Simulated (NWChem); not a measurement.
Molecule: C$_{2}$H$_{4}$BFO$_{2}$; SMILES B(O)(CC=O)F

```xyz
10

O      0.1792    -2.4368     0.5184
C     -0.3249    -1.5568    -0.1252
C      0.4274    -0.4099    -0.7359
B      0.0523     0.9680    -0.0710
O      0.9996     1.8445     0.3043
F     -1.2371     1.2782     0.1143
H     -1.4332    -1.5358    -0.2969
H      1.5083    -0.5979    -0.6864
H      0.1171    -0.3216    -1.7943
H      0.6347     2.6505     0.6891
```
Atoms are numbered in this order, from 1.

All runs: NWChem. Medium grid unless said otherwise, to which SCAN and Minnesota functionals are sensitive. The geometry was optimised at PBE0/def2-SVP.

**Question.** Among these, which level gives the highest value of “highest occupied level (eV)”?
A) BLYP/def2-TZVP
B) Hartree-Fock/def2-TZVP
C) M06-2X/def2-TZVP
D) PW6B95/def2-TZVP

**Answer.** A, BLYP/def2-TZVP. Values: Hartree-Fock/def2-TZVP -11.57; M06-2X/def2-TZVP -9.12; PW6B95/def2-TZVP -7.67; BLYP/def2-TZVP -5.83
